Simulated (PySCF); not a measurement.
Gas-phase reaction: 4 SnHCl3 ⇌ 3 SnCl4 + SnH2 + H2

Computed with PySCF (xtb for GFN2) and rigid-rotor harmonic-oscillator thermochemistry at 1 bar. † marks an energy on the PBE0/def2-TZVP geometry and frequencies; other levels use their own. MP2 and CCSD(T) freeze the core. All species are closed-shell singlets. Sn: scalar-relativistic def2 core potential, no spin-orbit coupling. SnHCl3, SnH2: computed as isolated molecules; such fragments, hydroxides, amides, oligomers or adducts are transient or little studied in the gas. MP2 isn't extrapolated to the basis-set limit. CCSD(T) isn't extrapolated to the basis-set limit.

GFN2-xTB gives ΔH°(298 K) = 3 kJ.

Problem. What do CCSD(T)/def2-SVP†, MP2/def2-TZVPP†, M06-2X/def2-TZVP† give?

Solution. CCSD(T)/def2-SVP†: 113 kJ; MP2/def2-TZVPP†: 119 kJ; M06-2X/def2-TZVP†: 126 kJ. For scale, ΔH°(298 K) is 3 kJ at this level, 127 kJ at ωB97M-V/def2-TZVP†, and runs from 3 to 156 kJ over the 18 levels computed († marks an energy on the PBE0/def2-TZVP geometry).
